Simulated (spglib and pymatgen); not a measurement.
Space group P6₃/mmc (No. 194); a = b = 6.382 Å, c = 4.506 Å, α = β = 90.00°, γ = 120.00°

| atom | site | symmetry | x | y | z |
|---|---|---|---|---|---|
| Sm | 2d | -6m2 | 0.6667 | 0.3333 | 0.2500 |
| Ga | 6h | mm2 | 0.1421 | 0.2843 | 0.2500 |

Q: Which lines does a powder of this crystal give with Fe Kα radiation (λ = 1.93735 Å)?

A: Simulated powder pattern, Fe Kα, λ = 1.93735 Å (kinematic, ideal powder, no thermal factors, no anomalous dispersion; the 30 strongest lines at most, above 1 %, up to 2θ = 90°):

| 2θ (°) | I/Imax (%) | hkl |
|---|---|---|
| 32.20 | 24 | (1 0 -1 1) |
| 35.34 | 11 | (1 1 -2 0) |
| 41.04 | 26 | (2 0 -2 0) |
| 48.56 | 100 | (2 0 -2 1) |
| 50.93 | 22 | (0002) |
| 55.25 | 9.6 | (2 1 -3 0) |
| 61.47 | 1.2 | (2 1 -3 1) |
| 63.51 | 4.2 | (1 1 -2 2) |
| 67.38 | 13 | (2 0 -2 2) |
| 69.22 | 6.0 | (3 0 -3 1) |
| 74.76 | 15 | (2 2 -4 0) |
| 78.44 | 7.2 | (2 1 -3 2) |
| 83.74 | 8.6 | (3 1 -4 1) |
| 83.87 | 1.9 | (1 0 -1 3) |
| 89.02 | 2.8 | (4 0 -4 0) |

Structure: Materials Project mp-867143, relaxed with DFT. (spglib and pymatgen; tolerance 0.01 Å.)
